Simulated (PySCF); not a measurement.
C4H4OSi, SMILES O[SiH](C#C)C#C.

Geometry: TPSSh-D3(BJ)/def2-SVP. This is a generated structure with no PubChem entry under its InChIKey; it may be hypothetical. Other conformers were not sampled.

Computed with TDA-B3LYP/def2-SVPD (PySCF 2.14.0).

Vertical excitations.  State labels are in the subgroup Cs.

Question: Estimate the UV-visible absorptions. (The exact figures need the calculation; the answer reports its results.)

Answer: 
```tsv
state	symmetry	energy (eV)	λ (nm)	f	main pairs
S1	A"	5.52	225	0.002	HOMO→LUMO 74 %, HOMO−1→LUMO 16 %
S2	A'	5.76	215	0.002	HOMO−2→LUMO 68 %, HOMO−3→LUMO 17 %
S3	A"	5.81	213	0.005	HOMO−1→LUMO 55 %, HOMO→LUMO+1 27 %
S4	A"	6.01	206	0.003	HOMO−1→LUMO+1 57 %, HOMO→LUMO+1 27 %
S5	A'	6.06	205	0.006	HOMO−3→LUMO 46 %, HOMO−2→LUMO+1 17 %, HOMO→LUMO+2 14 %, HOMO−2→LUMO 10 %
S6	A'	6.20	200	0.001	HOMO−3→LUMO+1 40 %, HOMO−2→LUMO+1 33 %, HOMO→LUMO+2 10 %, HOMO−1→LUMO+2 9 %
S7	A"	6.91	179	0.127	HOMO−4→LUMO 34 %, HOMO−1→LUMO+1 17 %, HOMO−2→LUMO+2 15 %, HOMO−1→LUMO 12 %
S8	A'	7.01	177	0.036	HOMO→LUMO+2 25 %, HOMO−3→LUMO 19 %, HOMO−1→LUMO+2 19 %, HOMO−2→LUMO+1 19 %
S9	A'	7.05	176	0.002	HOMO→LUMO+2 38 %, HOMO−3→LUMO+1 23 %, HOMO−1→LUMO+2 17 %, HOMO−2→LUMO+1 11 %
S10	A"	7.10	175	0.012	HOMO−4→LUMO 57 %, HOMO−2→LUMO+2 22 %
T1	A"	4.71	263	0	HOMO→LUMO 31 %, HOMO−1→LUMO 23 %, HOMO→LUMO+1 17 %, HOMO−3→LUMO+4 10 %
T2	A'	4.84	256	0	HOMO−2→LUMO 26 %, HOMO−3→LUMO 20 %, HOMO−1→LUMO+2 14 %, HOMO−2→LUMO+1 13 %
T3	A"	5.08	244	0	HOMO→LUMO 39 %, HOMO−1→LUMO 23 %, HOMO−1→LUMO+1 17 %, HOMO−2→LUMO+2 12 %
T4	A"	5.16	240	0	HOMO→LUMO+1 44 %, HOMO−1→LUMO 22 %, HOMO−1→LUMO+1 9 %, HOMO−3→LUMO+2 9 %
```
Triplets are in the Tamm–Dancoff approximation.
